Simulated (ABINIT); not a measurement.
Band structure of the (001) slab of CdSe (cut from a parent of space group no. 186; 4 atoms in the cell).

```
CELL_PARAMETERS angstrom
      4.42606     0.00000     0.00000
     -2.21303     3.83308     0.00000
      0.00000     0.00000    20.21040
ATOMIC_POSITIONS crystal
  Cd 0.66667 0.33333 0.34636
  Cd 0.33333 0.66667 0.52176
  Se 0.66667 0.33333 0.47824
  Se 0.33333 0.66667 0.65364
```

Method: PBE, PAW (JTH v2.0 PBE PAW) (plane waves; ABINIT 10.0.3).

Settings: pseudos = [Cd.GGA_PBE-JTH.xml, Se.GGA_PBE-JTH.xml]; ecut = 20 Ha; pawecutdg = 40 Ha; pawxcdev = 0; occopt = 7; tsmear = 0.00367493 Ha; ngkpt = 4 4 1; nshiftk = 1; shiftk = 0 0 0; potentials = JTH v2.0 PBE PAW; kptopt = 1; nstep = 100; toldfe1 = 1e-09 Ha.

The starting cell comes from a database of computed structures (which also holds hypothetical and non-ambient phases and stackings), without a prior relaxation at this level. The slab is cut from that crystal, and its faces are unrelaxed. Its lattice was rescaled in the plane by a random factor within 2.5 % of one. Spin polarisation is off, though cut faces can carry moments; the slab shows no gap. The two faces of this cut differ, and no dipole correction was used.

Levels in eV from the Fermi level, bands 15 to 22:
| point | 15 | 16 | 17 | 18 | 19 | 20 | 21 | 22 |
|---|---|---|---|---|---|---|---|---|
| Γ | -1.01 | -1.01 | -0.43 | 0.26 | 0.26 | 1.32 | 3.74 | 4.81 |
| M | -1.83 | -1.13 | -1.02 | 0.01 | 0.07 | 1.34 | 2.91 | 4.70 |
| K | -2.77 | -0.96 | -0.71 | -0.63 | 0.29 | 2.18 | 2.19 | 4.22 |

Bands cross the Fermi level along this path, so the cell is metallic at this level.
